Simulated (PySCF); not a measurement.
CCl₂F₂, charge -1, doublet, at the geometry of the source list (a state made from the parent by changing its charge; the spin is typed, not shown lowest) (in this run its highest filled SCF level lies above zero, so its values depend strongly on the basis, on diffuse functions most of all); PySCF with PBE0/STO-3G.

PySCF was given this input:
```python
from pyscf import gto, scf, dft

mol = gto.Mole()
mol.atom = '''
    F    -0.06370000   -0.92590000   -1.02210000
    C    -0.00730000   -0.08000000    0.00410000
    F    -0.09460000   -0.81350000    1.11140000
    Cl   -1.37300000    1.04080000   -0.07470000
    Cl    1.53870000    0.77860000   -0.01870000
'''
mol.basis = 'sto-3g'
mol.charge = -1
mol.spin = 1
mol.verbose = 4
mol.build()

mf = dft.UKS(mol)
mf.xc = 'pbe0'
mf.kernel()
```

It wrote (shortened):

```
PySCF version 2.14.0

[INPUT] verbose = 4
[INPUT] num. atoms = 5
[INPUT] num. electrons = 59
[INPUT] charge = -1
[INPUT] spin (= nelec alpha-beta = 2S) = 1
[INPUT] symmetry False subgroup None
[INPUT] Mole.unit = angstrom
[INPUT] Symbol           X                Y                Z      unit          X                Y                Z       unit  Magmom
[INPUT]  1 F     -0.063700000000  -0.925900000000  -1.022100000000 AA   -0.120375554135  -1.749697418735  -1.931489071918 Bohr   0.0
[INPUT]  2 C     -0.007300000000  -0.080000000000   0.004100000000 AA   -0.013795000709  -0.151178089965   0.007747877111 Bohr   0.0
[INPUT]  3 F     -0.094600000000  -0.813500000000   1.111400000000 AA   -0.178768091384  -1.537292202334   2.100241614842 Bohr   0.0
[INPUT]  4 Cl    -1.373000000000   1.040800000000  -0.074700000000 AA   -2.594593969028   1.966826950447  -0.141162541505 Bohr   0.0
[INPUT]  5 Cl     1.538700000000   0.778600000000  -0.018700000000 AA    2.907721587868   1.471340760586  -0.035337878529 Bohr   0.0

nuclear repulsion = 303.565314050594
number of shells = 19
number of NR pGTOs = 99
number of NR cGTOs = 33
basis = sto-3g
ecp = {}

******** <class 'pyscf.dft.uks.UKS'> ********
method = UKS
initial guess = minao
damping factor = 0
level_shift factor = 0
DIIS = <class 'pyscf.scf.diis.CDIIS'>
diis_start_cycle = 1
diis_space = 8
diis_damp = 0
SCF conv_tol = 1e-09
SCF conv_tol_grad = None
SCF max_cycles = 50
direct_scf = True
direct_scf_tol = 1e-13
number electrons alpha = 30  beta = 29
XC library pyscf.dft.libxc version 7.1.2
    S. Lehtola, C. Steigemann, M. J. T. Oliveira, and M. A. L. Marques,  SoftwareX 7, 1–5 (2018)
XC functionals = pbe0
    C. Adamo and V. Barone,  J. Chem. Phys. 110, 6158 (1999)
    M. Ernzerhof and G. E. Scuseria,  J. Chem. Phys. 110, 5029 (1999)
radial grids:
    Treutler-Ahlrichs [JCP 102, 346 (1995); DOI:10.1063/1.469408] (M4) radial grids

becke partition: Becke, JCP 88, 2547 (1988); DOI:10.1063/1.454033
pruning grids: <function nwchem_prune>
grids dens level: 3
symmetrized grids: False
atomic radii adjust function: <function treutler_atomic_radii_adjust>
small_rho_cutoff = 0
Set gradient conv threshold to 3.16228e-05
tot grids = 80408
init E= -1144.42894178948

cycle= 1 E= -1144.03029140507  delta_E= 0.399  |g|= 0.358  |ddm|= 2.87
cycle= 2 E= -1144.03851777971  delta_E= -0.00823  |g|= 0.366  |ddm|= 0.972
cycle= 3 E= -1144.11743495428  delta_E= -0.0789  |g|= 0.00934  |ddm|= 0.455
cycle= 4 E= -1144.1175813307  delta_E= -0.000146  |g|= 0.00392  |ddm|= 0.0549
cycle= 5 E= -1144.11760673916  delta_E= -2.54e-05  |g|= 0.001  |ddm|= 0.0204
cycle= 6 E= -1144.11760942411  delta_E= -2.68e-06  |g|= 0.000133  |ddm|= 0.0103
cycle= 7 E= -1144.11760945621  delta_E= -3.21e-08  |g|= 1.73e-05  |ddm|= 0.000781
cycle= 8 E= -1144.11760945685  delta_E= -6.36e-10  |g|= 3.74e-06  |ddm|= 0.000131
Extra cycle  E= -1144.11760945685  delta_E= -4.09e-12  |g|= 3e-06  |ddm|= 1.49e-05
converged SCF energy = -1144.11760945685  <S^2> = 0.75143954  2S+1 = 2.001439
```
